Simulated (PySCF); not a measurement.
Gas-phase reaction: Ge2H6 + 2 GeCl2 = 4 GeHCl + H2

Computed with PySCF and rigid-rotor harmonic-oscillator thermochemistry at 1 bar. † marks an energy on the PBE0/def2-TZVP geometry and frequencies; other levels use their own. 6-31G* has spherical d functions here. All species are closed-shell singlets. B3LYP is the form with VWN-RPA correlation. Ge: all electrons, no relativistic terms. GeHCl: computed as isolated molecules; such fragments, hydroxides, amides, oligomers or adducts are transient or little studied in the gas. The harmonic model lacks anharmonicity and excited electronic states, which grow with temperature; levels with a mode under 35 cm⁻¹ are left out. Internal rotation in Ge2H6 is treated as a harmonic vibration of one conformer, which makes the entropy rough.

ΔH° and ΔS° at 298 K: B3LYP/6-31G* 342 kJ, 296 J/K; HF/6-31G* 344 kJ, 301 J/K; M06-2X/def2-TZVP† 366 kJ, 297 J/K; PBE/def2-SVP 399 kJ, 296 J/K.

**Question.** With the heat capacities included, give log10 K (1 bar) at 800, 1000, 1400, 1600, 2000 K from B3LYP/6-31G*, HF/6-31G*, M06-2X/def2-TZVP†, PBE/def2-SVP.

**Answer.** 
```
T (K)  B3LYP/6-31G*  HF/6-31G*  M06-2X/def2-TZVP†  PBE/def2-SVP
-----  ------------  ---------  -----------------  ------------
800            -6.9       -6.7               -8.4         -10.7
1000           -2.5       -2.3               -3.7          -5.5
1400            2.4        2.7                1.6           0.2
1600            3.9        4.2                3.2           2.0
2000            6.0        6.3                5.4           4.4
```
